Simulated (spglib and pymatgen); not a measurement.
**Ca2Hg structure problem**

```yaml
crystal:
  lattice:
    - [7.74146, 0.00000, 0.00000]
    - [0.00000, 5.00653, 0.00000]
    - [0.00000, 0.00000, 9.74295]
  atoms:
    - { symbol: Ca, position: [0.52540, 0.25000, 0.82450] }
    - { symbol: Ca, position: [0.47460, 0.75000, 0.17550] }
    - { symbol: Ca, position: [0.97460, 0.75000, 0.32450] }
    - { symbol: Ca, position: [0.02540, 0.25000, 0.67550] }
    - { symbol: Ca, position: [0.65059, 0.25000, 0.43036] }
    - { symbol: Ca, position: [0.34941, 0.75000, 0.56964] }
    - { symbol: Ca, position: [0.84941, 0.75000, 0.93036] }
    - { symbol: Ca, position: [0.15059, 0.25000, 0.06964] }
    - { symbol: Hg, position: [0.24681, 0.25000, 0.38252] }
    - { symbol: Hg, position: [0.75319, 0.75000, 0.61748] }
    - { symbol: Hg, position: [0.25319, 0.75000, 0.88252] }
    - { symbol: Hg, position: [0.74681, 0.25000, 0.11748] }
```

Question: Write the same structure as an XYZ file.

Answer: 
```xyz
12
Lattice="7.7415 0.0000 0.0000 0.0000 5.0065 0.0000 0.0000 0.0000 9.7429" Properties=species:S:1:pos:R:3 pbc="T T T"
Ca     4.0674     1.2516     8.0331
Ca     3.6741     3.7549     1.7099
Ca     7.5448     3.7549     3.1616
Ca     0.1966     1.2516     6.5814
Ca     5.0365     1.2516     4.1930
Ca     2.7049     3.7549     5.5500
Ca     6.5757     3.7549     9.0645
Ca     1.1658     1.2516     0.6785
Hg     1.9107     1.2516     3.7269
Hg     5.8308     3.7549     6.0161
Hg     1.9601     3.7549     8.5983
Hg     5.7814     1.2516     1.1446
```

The structure is the DFT-relaxed one (GGA, GGA+U or r2SCAN) of Materials Project entry mp-1103139. By spglib and pymatgen, symprec 0.01 Å.
